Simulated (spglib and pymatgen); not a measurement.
## Tb(SiNi)2 in I4/mmm

Space group I4/mmm (No. 139); a = b = 3.952 Å, c = 9.485 Å, α = β = γ = 90.00°

```
atom  site  symmetry       x       y       z
----  ----  --------  ------  ------  ------
Tb      2a     4/mmm  0.0000  0.0000  0.0000
Si      4e       4mm  0.0000  0.0000  0.3721
Ni      4d      -4m2  0.0000  0.5000  0.2500
```

Q: Do the factor-group analysis of the Γ-point phonons.

A: Point group 4/mmm, 5 atoms in the primitive cell, 15 modes. Γ = A1g + B1g + 2Eg + 3A2u + 3Eu. Acoustic: A2u + Eu. IR active: 2A2u + 2Eu. Raman active: A1g + B1g + 2Eg. Silent: none. (Labels as in phonopy's character tables, standard setting.)

Coordinates from mp-4466 of the Materials Project (computed, not measured). (spglib and pymatgen; tolerance 0.01 Å.)
